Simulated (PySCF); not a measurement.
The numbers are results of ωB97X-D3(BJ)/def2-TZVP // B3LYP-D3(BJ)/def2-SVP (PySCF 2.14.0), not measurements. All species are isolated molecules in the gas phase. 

Reference species (SMILES): `[GeH3]` (neutral, multiplicity 2).

```json
{
 "dipole_moment": "0.07 D"
}
```

Changed species: `[Br][GeH2]` (radical fragment; the reference has radical fragment).

Q: Give the shifts of the dipole moment.

A: the dipole moment increases by 1.81 D, to 1.88 D.
